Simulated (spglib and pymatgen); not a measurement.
## Hf$_{5}$MnSb$_{2}$ in I4/mcm

```cif
data_Hf20Mn4Sb8
_chemical_formula_sum 'Hf20 Mn4 Sb8'
_space_group_name_H-M_alt 'I4/mcm'
_space_group_IT_number 140
_space_group_name_Hall '-I 4 2c'
_cell_length_a 10.94092
_cell_length_b 10.94092
_cell_length_c 5.51046
_cell_angle_alpha 90.000
_cell_angle_beta 90.000
_cell_angle_gamma 90.000
loop_
_atom_site_label
_atom_site_type_symbol
_atom_site_symmetry_multiplicity
_atom_site_Wyckoff_symbol
_atom_site_fract_x
_atom_site_fract_y
_atom_site_fract_z
_atom_site_occupancy
Hf1 Hf 16 k 0.20495 0.07313 0.00000 1
Hf2 Hf 4 b 0.00000 0.50000 0.25000 1
Mn1 Mn 4 a 0.00000 0.00000 0.25000 1
Sb1 Sb 8 h 0.16342 0.33658 0.00000 1
```

Describe the stacking of atomic layers parallel to (001) and the surface mesh of an ideal cut.

Surface mesh 10.941 Å × 10.941 Å, angle 90.0°, area 119.70 Å². The stacking repeats (up to a lateral shift) every 2.755 Å. Layers (atoms within 0.1 Å grouped), per mesh:

```
layer  height (Å)    atoms  gap to next (Å)
-----  ----------  -------  ---------------
1            0.00  Hf2 Mn2             1.38
2            1.38  Hf8 Sb4             1.38
```

Structure: Materials Project mp-1212462, relaxed with DFT. By spglib and pymatgen, symprec 0.01 Å.
